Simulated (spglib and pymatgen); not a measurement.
An unreduced description of a crystal follows.

```yaml
crystal:
  lattice:
    - [2.64133, -13.73932, -1.32953]
    - [1.60018, -22.81327, 6.71917]
    - [-3.25264, 11.34688, -2.97838]
  atoms:
    - { symbol: K, position: [0.28992, 0.89208, 0.77068] }
    - { symbol: K, position: [0.89238, 0.28962, 0.37314] }
    - { symbol: Mg, position: [0.01104, 0.67096, 0.49180] }
    - { symbol: Mg, position: [0.59115, 0.59085, 0.07191] }
    - { symbol: Mg, position: [0.51104, 0.17096, 0.99180] }
    - { symbol: Mg, position: [0.17126, 0.51074, 0.65202] }
    - { symbol: Mg, position: [0.67126, 0.01074, 0.15202] }
    - { symbol: Sn, position: [0.73216, 0.44984, 0.21292] }
    - { symbol: Sn, position: [0.09115, 0.09085, 0.57191] }
    - { symbol: Sn, position: [0.45014, 0.73186, 0.93090] }
```

Q: Find the space group, the conventional cell and the occupied Wyckoff positions.

A: Tetragonal, point group 4/mmm, Pearson symbol tI20; the primitive cell holds 10 atoms. Sites, in one of the equivalent choices of origin:

Space group I4/mmm (No. 139); a = 4.965 Å, b = 4.965 Å, c = 23.313 Å, α = 90.00°, β = 90.00°, γ = 90.00°

```json
[
 {"atom": "K", "site": "4e", "symmetry": "4mm", "x": "0.0000", "y": "0.0000", "z": "0.1988"},
 {"atom": "Mg", "site": "8g", "symmetry": "2mm.", "x": "0.0000", "y": "0.5000", "z": "0.0801"},
 {"atom": "Mg", "site": "2b", "symmetry": "4/mmm", "x": "0.0000", "y": "0.0000", "z": "0.5000"},
 {"atom": "Sn", "site": "2a", "symmetry": "4/mmm", "x": "0.0000", "y": "0.0000", "z": "0.0000"},
 {"atom": "Sn", "site": "4e", "symmetry": "4mm", "x": "0.0000", "y": "0.0000", "z": "0.3590"}
]
```

The structure is the DFT-relaxed one (GGA, GGA+U or r2SCAN) of Materials Project entry mp-1087476. Worked out with spglib and pymatgen to 0.01 Å.
